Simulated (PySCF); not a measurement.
Gas-phase reaction: 6 CH₂Cl → 3 Cl₂ + 2 H₂ + 2 C₃H₄ (propyne)

Computed with PySCF and rigid-rotor harmonic-oscillator thermochemistry at 1 bar. † marks an energy on the PBE0/def2-TZVP geometry and frequencies; other levels use their own. MP2 and CCSD(T) freeze the core. Open shells (unrestricted): CH₂Cl (multiplicity 2); the rest are closed-shell singlets. CH₂Cl: computed as isolated molecules; such fragments, hydroxides, amides, oligomers or adducts are transient or little studied in the gas. MP2 isn't extrapolated to the basis-set limit; its ΔH°(298 K) is -284.3 kJ in def2-SVP and -328.8 kJ in def2-TZVPP. CCSD(T) isn't extrapolated to the basis-set limit; its ΔH°(298 K) is -256.4 kJ in def2-SVP and -281.8 kJ in def2-TZVPP. The harmonic model lacks anharmonicity and excited electronic states, which grow with temperature; levels with a mode under 35 cm⁻¹ are left out.

ΔH° and ΔS° at 298 K: BLYP/def2-TZVP† -305 kJ, -56 J/K; CCSD(T)/def2-TZVPP† -282 kJ, -56 J/K; M06-2X/def2-TZVP† -317 kJ, -56 J/K; MP2/def2-TZVPP† -329 kJ, -56 J/K; PBE/def2-SVP -233 kJ, -63 J/K.

With the heat capacities included, give log10 K (1 bar) at 500, 800, 1600, 1800, 2500 K from BLYP/def2-TZVP†, CCSD(T)/def2-TZVPP†, M06-2X/def2-TZVP†, MP2/def2-TZVPP†, PBE/def2-SVP.


```csv
T (K),BLYP/def2-TZVP†,CCSD(T)/def2-TZVPP†,M06-2X/def2-TZVP†,MP2/def2-TZVPP†,PBE/def2-SVP
500,29.0,26.6,30.2,31.5,21.1
800,17.2,15.6,17.9,18.7,12.1
1600,7.4,6.7,7.8,8.2,4.7
1800,6.4,5.7,6.7,7.0,3.9
2500,4.0,3.5,4.2,4.5,2.1
```
